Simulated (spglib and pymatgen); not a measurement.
```cif
data_O16Sn4Sr8
_chemical_formula_sum 'Sr8 Sn4 O16'
_space_group_name_H-M_alt 'P42/ncm :1'
_space_group_IT_number 138
_space_group_name_Hall 'P 4n 2ab -1n'
_cell_length_a 5.77744
_cell_length_b 5.77744
_cell_length_c 12.53448
_cell_angle_alpha 90.000
_cell_angle_beta 90.000
_cell_angle_gamma 90.000
loop_
_space_group_symop_operation_xyz
  'x, y, z'
  '-y+1/2, x+1/2, z+1/2'
  '-x, -y, z'
  'y+1/2, -x+1/2, z+1/2'
  'x+1/2, -y+1/2, -z'
  '-y, -x, -z+1/2'
  '-x+1/2, y+1/2, -z'
  'y, x, -z+1/2'
  '-x+1/2, -y+1/2, -z+1/2'
  'y, -x, -z'
  'x+1/2, y+1/2, -z+1/2'
  '-y, x, -z'
  '-x, y, z+1/2'
  'y+1/2, x+1/2, z'
  'x, -y, z+1/2'
  '-y+1/2, -x+1/2, z'
loop_
_atom_site_label
_atom_site_type_symbol
_atom_site_symmetry_multiplicity
_atom_site_Wyckoff_symbol
_atom_site_fract_x
_atom_site_fract_y
_atom_site_fract_z
_atom_site_occupancy
Sr1 Sr 8 i 0.73874 0.23874 0.10315 1
Sn1 Sn 4 c 0.25000 0.25000 0.25000 1
O1 O 8 i 0.28609 0.21391 0.08724 1
O2 O 4 a 0.00000 0.00000 0.25000 1
O3 O 4 e 0.00000 0.50000 0.22527 1
```

Q: How many optical modes are there at Γ, of which symmetry, and which show in IR and Raman spectra?

A: Point group 4/mmm, 28 atoms in the primitive cell, 84 modes. Γ = 5A1g + 3A2g + 3B1g + 5B2g + 10Eg + 3A1u + 8A2u + 8B1u + 3B2u + 13Eu. Acoustic: A2u + Eu. IR active: 7A2u + 12Eu. Raman active: 5A1g + 3B1g + 5B2g + 10Eg. Silent: 3A2g + 3A1u + 8B1u + 3B2u. (Labels as in phonopy's character tables, standard setting.)

Structure: Materials Project mp-4287, relaxed with DFT. By spglib and pymatgen, symprec 0.01 Å.
